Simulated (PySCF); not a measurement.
Gas-phase reaction: InBr3 + 3 H2 ⇌ InH3 + 3 HBr

Method: PySCF energies plus ideal-gas RRHO corrections (1 bar). † marks an energy on the PBE0/def2-TZVP geometry and frequencies; other levels use their own. MP2 and CCSD(T) freeze the core. All species are closed-shell singlets. In: scalar-relativistic def2 core potential, no spin-orbit coupling. Br: all electrons, no relativistic terms. InH3: computed as isolated molecules; such fragments, hydroxides, amides, oligomers or adducts are transient or little studied in the gas. MP2 isn't extrapolated to the basis-set limit; its ΔH°(298 K) is 355.0 kJ in def2-SVP and 366.0 kJ in def2-TZVPP. CCSD(T) isn't extrapolated to the basis-set limit; its ΔH°(298 K) is 323.1 kJ in def2-SVP and 333.7 kJ in def2-TZVPP. The harmonic model lacks anharmonicity and excited electronic states, which grow with temperature; levels with a mode under 35 cm⁻¹ are left out. Soft modes under 120 cm⁻¹ make the harmonic entropy rough for InBr3.

ΔH° and ΔS° at 298 K: BLYP/def2-TZVP† 332 kJ, 59 J/K; CCSD(T)/def2-TZVPP† 334 kJ, 59 J/K; M06-2X/def2-TZVP† 403 kJ, 59 J/K; MP2/def2-SVP† 355 kJ, 59 J/K; PBE0/def2-TZVP 336 kJ, 59 J/K.

With the heat capacities included, give log10 K (1 bar) at 800, 1000, 1200, 1800, 2500 K from BLYP/def2-TZVP†, CCSD(T)/def2-TZVPP†, M06-2X/def2-TZVP†, MP2/def2-SVP†, PBE0/def2-TZVP.


```json
[
 {"T (K)": "800", "BLYP/def2-TZVP†": "-19.2", "CCSD(T)/def2-TZVPP†": "-19.2", "M06-2X/def2-TZVP†": "-23.8", "MP2/def2-SVP†": "-20.6", "PBE0/def2-TZVP": "-19.4"},
 {"T (K)": "1000", "BLYP/def2-TZVP†": "-15.0", "CCSD(T)/def2-TZVPP†": "-15.0", "M06-2X/def2-TZVP†": "-18.7", "MP2/def2-SVP†": "-16.2", "PBE0/def2-TZVP": "-15.2"},
 {"T (K)": "1200", "BLYP/def2-TZVP†": "-12.2", "CCSD(T)/def2-TZVPP†": "-12.3", "M06-2X/def2-TZVP†": "-15.3", "MP2/def2-SVP†": "-13.2", "PBE0/def2-TZVP": "-12.4"},
 {"T (K)": "1800", "BLYP/def2-TZVP†": "-7.6", "CCSD(T)/def2-TZVPP†": "-7.6", "M06-2X/def2-TZVP†": "-9.6", "MP2/def2-SVP†": "-8.2", "PBE0/def2-TZVP": "-7.7"},
 {"T (K)": "2500", "BLYP/def2-TZVP†": "-5.0", "CCSD(T)/def2-TZVPP†": "-5.0", "M06-2X/def2-TZVP†": "-6.4", "MP2/def2-SVP†": "-5.4", "PBE0/def2-TZVP": "-5.0"}
]
```
